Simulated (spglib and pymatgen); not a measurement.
```cif
data_Re3Si3Ti3
_chemical_formula_sum 'Ti3 Si3 Re3'
_space_group_name_H-M_alt 'P-62m'
_space_group_IT_number 189
_space_group_name_Hall 'P -6 -2'
_cell_length_a 6.77788
_cell_length_b 6.77788
_cell_length_c 3.23571
_cell_angle_alpha 90.000
_cell_angle_beta 90.000
_cell_angle_gamma 120.000
loop_
_atom_site_label
_atom_site_type_symbol
_atom_site_symmetry_multiplicity
_atom_site_Wyckoff_symbol
_atom_site_fract_x
_atom_site_fract_y
_atom_site_fract_z
_atom_site_occupancy
Ti1 Ti 3 g 0.40328 0.40328 0.50000 1
Si1 Si 2 c 0.33333 0.66667 0.00000 1
Si2 Si 1 b 0.00000 0.00000 0.50000 1
Re1 Re 3 f 0.00000 0.26240 0.00000 1
```

Question: How many optical modes are there at Γ, of which symmetry, and which show in IR and Raman spectra?

Answer: Point group -6m2, 9 atoms in the primitive cell, 27 modes. Γ = 2A1' + 2A2' + 7E' + A1'' + 4A2'' + 2E''. Acoustic: E' + A2''. IR active: 6E' + 3A2''. Raman active: 2A1' + 6E' + 2E''. Silent: 2A2' + A1''. (Labels as in phonopy's character tables, standard setting.)

The structure is the DFT-relaxed one (GGA, GGA+U or r2SCAN) of Materials Project entry mp-1095145. Analysis: spglib and pymatgen, 0.01 Å.
